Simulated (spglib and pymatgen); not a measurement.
YSnGe in Cmcm

Space group Cmcm (No. 63); a = 4.2295 Å, b = 16.8135 Å, c = 4.0320 Å, α = 90.00°, β = 90.00°, γ = 90.00°

```csv
atom,site,symmetry,x,y,z
Y,4c,m2m,0.0000,0.4042,0.2500
Sn,4c,m2m,0.0000,0.2414,0.7500
Ge,4c,m2m,0.0000,0.0496,0.2500
```

**Question.** Decompose the zone-centre vibrations into irreducible representations and say which are IR or Raman active.

**Answer.** Point group mmm, 6 atoms in the primitive cell, 18 modes. Γ = 3Ag + 3B1g + 3B3g + 3B1u + 3B2u + 3B3u. Acoustic: B1u + B2u + B3u. IR active: 2B1u + 2B2u + 2B3u. Raman active: 3Ag + 3B1g + 3B3g. Silent: none. (Labels as in phonopy's character tables, standard setting.)

**Question.** Can this crystal be polar, piezoelectric or chiral, and how many independent tensor components has it?

**Answer.** 
- Point group = mmm
- Centre of inversion = yes
- Chiral (Sohncke) group = no
- Spontaneous polarisation = forbidden
- Dielectric tensor = 3 independent; non-zero ε11, ε22, ε33
- Piezoelectric tensor = all zero
- Elastic tensor = 9 independent; non-zero C11, C12, C13, C22, C23, C33, C44, C55, C66

(Cartesian frame: a along x, b in the xy plane; Voigt indices.)

Coordinates from mp-1206177 of the Materials Project (computed, not measured). Analysis: spglib and pymatgen, 0.01 Å.
